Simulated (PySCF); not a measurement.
Gas-phase reaction: 2 BOCl = BO + BCl2 + O

Energies from PySCF, thermal terms from the rigid-rotor harmonic-oscillator model, ideal gas at 1 bar. The comparison is the NASA 1993 polynomial table, which mixes measured and estimated data. After a fit of one offset per element over all species, the range-separated, M06-2X, PBE0/def2-QZVP and CCSD(T)/def2-TZVPP enthalpies, where run, lie to one side of the table for BOCl (-56 kJ/mol), BO (+18 kJ/mol), BCl2 (+48 kJ/mol): a fault of the table's entry, another state or a shared error of the levels is possible; this was not checked at source. † marks an energy on the PBE0/def2-TZVP geometry and frequencies. CCSD(T) freezes the core. Open shells (unrestricted): BO (multiplicity 2), BCl2 (multiplicity 2), O (multiplicity 3, electronic degeneracy 9); the rest are closed-shell singlets. Spin-orbit splitting is ignored; it lowers the true energy and changes the entropy of O. B3LYP is the form with VWN-RPA correlation. For this reaction the table lies outside the span of B3LYP, CCSD(T), M06-2X, MP2, PBE0, r2SCAN, ωB97M-V, ωB97X-V in their largest bases here; which side is off was not settled. CCSD(T) isn't extrapolated to the basis-set limit; its ΔH°(298 K) is 929.6 kJ in def2-SVP and 940.1 kJ in def2-TZVPP. The harmonic model lacks anharmonicity and excited electronic states, which grow with temperature; levels with a mode under 35 cm⁻¹ are left out. The table's entry may be an old estimate for BOCl, BO, BCl2 (not checked at source).

log10 K (1 bar standard state):

| T (K) | table | B3LYP/def2-TZVP† | CCSD(T)/def2-TZVPP† | M06-2X/def2-TZVP† |
|---|---|---|---|---|
| 500 | -75.3 | -91.3 | -89.7 | -90.6 |
| 600 | -61.3 | -74.6 | -73.3 | -74.0 |
| 1200 | -26.4 | -33.0 | -32.4 | -32.7 |
| 2000 | -12.4 | -16.5 | -16.1 | -16.3 |
| 2500 | -8.3 | -11.5 | -11.2 | -11.4 |
Ten kJ in ΔG° is worth 1.04 decades in K at 500 K and 0.21 at 2500 K.
